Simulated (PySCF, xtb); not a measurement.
C₄H₅BO₂, SMILES C1(B(OC1)C=C)=O. Other conformers were not sampled.

Harmonic wavenumbers (cm⁻¹) from xtb with GFN2-xTB at its own minimum, in rising order: 74, 115, 149, 201, 375, 446, 469, 611, 629, 700, 876, 928, 937, 984, 1026, 1031, 1093, 1127, 1206, 1248, 1309, 1408, 1423, 1644, 1837, 2959, 2966, 3040, 3087, 3117.

Q: What does PySCF with PBE0-D3(BJ)/def2-SVP give at its own minimum? (An estimate is asked for; the answer gives what the named calculation found.)

A: 96, 113, 185, 255, 362, 479, 494, 634, 681, 705, 937, 945, 1007, 1027, 1029, 1047, 1161, 1186, 1247, 1294, 1381, 1445, 1486, 1693, 1935, 3071, 3147, 3148, 3179, 3248. Paired by order, the mean absolute difference is 54 cm⁻¹ and the zero-point energies are 52.9 and 55.2 kcal/mol.
